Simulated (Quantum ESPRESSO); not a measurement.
```xyz
8
Lattice="3.5333 0.0000 0.0000 -1.7667 3.0599 0.0000 0.0000 0.0000 13.5423" Properties=species:S:1:pos:R:3 pbc="T T T"
Li     0.0000     0.0000     0.0000
Li     0.0000     0.0000     6.7712
Nb     0.0000     0.0000     3.3856
Nb     0.0000     0.0000    10.1567
Se     0.0000     2.0400     1.7192
Se     1.7667     1.0200    11.8231
Se     1.7667     1.0200     8.4904
Se     0.0000     2.0400     5.0520
```
Geometry: a computed entry of the Materials Project; it was not checked against measured cells. It is LiNbSe2 in P6₃/mmc; whether this form has been observed was not checked. Stability against distortions was not tested. The run has no spin polarisation.

A lattice sum over point charges, one formal value an element (Li +1, Nb +3, Se -2), with no Sternheimer factor, costs far less than a self-consistent run. Taken along the main axis of each site's self-consistent tensor, it gives:

```tsv
site	V along that axis, point charges (a.u.)
Nb (atoms 3, 4)	-0.054
Se (atoms 5, 6, 7, 8)	0.019
```

Problem. How do the values of the PAW reconstruction of the field gradient on a scalar-relativistic PBE ground state (a modified build of Quantum ESPRESSO, JTH datasets) compare?

Solution. 
```tsv
site	Vzz, PAW (a.u.)	PAW over point charges
Nb	-0.341	6.3
Se	-0.381	-20
```
Along that axis the sign differs on Se.  Cores are frozen. Nb, Se had no test against all-electron runs.
